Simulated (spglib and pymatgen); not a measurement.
Space group P2/c (No. 13); a = 3.892 Å, b = 3.789 Å, c = 3.117 Å, α = 90.00°, β = 108.65°, γ = 90.00°

| atom | site | symmetry | x | y | z |
|---|---|---|---|---|---|
| O | 4g | 1 | 0.3330 | 0.3059 | 0.1813 |

Q: Which lines does a powder of this crystal give with Cu Kα radiation (λ = 1.54184 Å)?

A: Simulated powder pattern, Cu Kα, λ = 1.54184 Å (kinematic, ideal powder, no thermal factors, no anomalous dispersion; the 30 strongest lines at most, above 1 %, up to 2θ = 90°):

| 2θ (°) | d (Å) | I/Imax (%) | hkl |
|---|---|---|---|
| 23.48 | 3.789 | 38 | (010) |
| 24.13 | 3.688 | 73 | (100) |
| 33.92 | 2.643 | 6.3 | (110) |
| 38.65 | 2.329 | 100 | (011) |
| 40.24 | 2.241 | 70 | (-1 1 1) |
| 48.02 | 1.895 | 18 | (020) |
| 49.43 | 1.844 | 7.0 | (200) |
| 54.44 | 1.685 | 5.4 | (120) |
| 55.41 | 1.658 | 1.0 | (210) |
| 57.82 | 1.595 | 10 | (021) |
| 59.00 | 1.566 | 7.5 | (-1 2 1) |
| 59.53 | 1.553 | 13 | (-1 0 2) |
| 62.94 | 1.477 | 4.4 | (002) |
| 64.89 | 1.437 | 2.1 | (-1 1 2) |
| 71.38 | 1.321 | 1.8 | (220) |
| 73.03 | 1.296 | 6.7 | (211) |
| 75.22 | 1.263 | 3.9 | (030) |
| 77.68 | 1.229 | 4.5 | (300) |
| 78.24 | 1.222 | 6.5 | (-3 1 1) |
| 79.86 | 1.201 | 4.6 | (-1 2 2) |
| 80.35 | 1.195 | 1.5 | (130) |
| 82.89 | 1.165 | 1.8 | (022) |
| 83.18 | 1.161 | 1.4 | (031) |
| 84.19 | 1.150 | 1.1 | (-1 3 1) |
| 85.00 | 1.141 | 1.4 | (-3 0 2) |
| 87.51 | 1.115 | 1.7 | (221) |

The structure is the DFT-relaxed one (GGA, GGA+U or r2SCAN) of Materials Project entry mp-1180036. By spglib and pymatgen, symprec 0.01 Å.
